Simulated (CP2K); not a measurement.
Band structure of Al5CuMo2 (P1, 8 atoms in the cell).

```xyz
8
Lattice="3.7695 0.0000 0.0000 0.0000 3.7695 0.0000 0.0000 0.0000 8.2647" Properties=species:S:1:pos:R:3 pbc="T T T"
Al    -0.0048     1.8575     2.1780
Al    -0.0038     1.8954     6.1049
Al     1.8782    -0.0077     2.1798
Al     1.8687     0.0062     6.0679
Al     1.8805     1.8468    -0.0125
Cu     0.0149     0.0158     4.1387
Mo     0.0046     0.0076    -0.0120
Mo     1.9008     1.9173     4.1495
```

Method of the run: PBEsol, GPW, DZVP-MOLOPT-SR-GTH basis, GTH-PBE potentials (GTH_POTENTIALS) in CP2K.

Settings: CUTOFF = 600 Ry; REL_CUTOFF = 40 Ry; SMEAR/METHOD = FERMI_DIRAC; ELECTRONIC_TEMPERATURE = 1160.45 K; KPOINTS/SCHEME = MONKHORST-PACK 5 5 3; XC_FUNCTIONAL = PBE:PBESOL; Al/BASIS_SET = DZVP-MOLOPT-SR-GTH-q3; Al/POTENTIAL = GTH-PBE-q3; Cu/BASIS_SET = DZVP-MOLOPT-SR-GTH-q11; Cu/POTENTIAL = GTH-PBE-q11; Mo/BASIS_SET = DZVP-MOLOPT-SR-GTH-q14; Mo/POTENTIAL = GTH-PBE-q14; METHOD = GPW; EPS_DEFAULT = 1e-10.

The starting cell comes from a database of computed structures (which also holds hypothetical and non-ambient phases and stackings), without a prior relaxation at this level. Its atoms were displaced at random from the sites of space group no. 123. Spin polarisation is off. Values carry the incompleteness of an atom-centred basis. The potentials were made for another functional than the one used.

Levels in eV from the Fermi level, bands 24 to 29:
| point | 24 | 25 | 26 | 27 | 28 | 29 |
|---|---|---|---|---|---|---|
| Γ | -0.80 | -0.71 | -0.69 | -0.48 | -0.45 | 1.47 |
| X | -1.45 | -1.27 | -0.88 | -0.76 | 0.60 | 0.87 |
| M | -2.27 | -1.83 | -1.17 | -1.16 | 0.65 | 0.79 |
| Z | -0.93 | -0.74 | -0.73 | 0.81 | 0.81 | 1.25 |
| R | -1.59 | -1.56 | -1.09 | -0.68 | 0.60 | 0.87 |
| A | -1.70 | -1.24 | -1.23 | -0.27 | 0.48 | 0.65 |

Bands cross the Fermi level along this path, so the cell is metallic at this level.

Higher empty bands are left out: an atom-centred basis made for the valence describes them poorly.
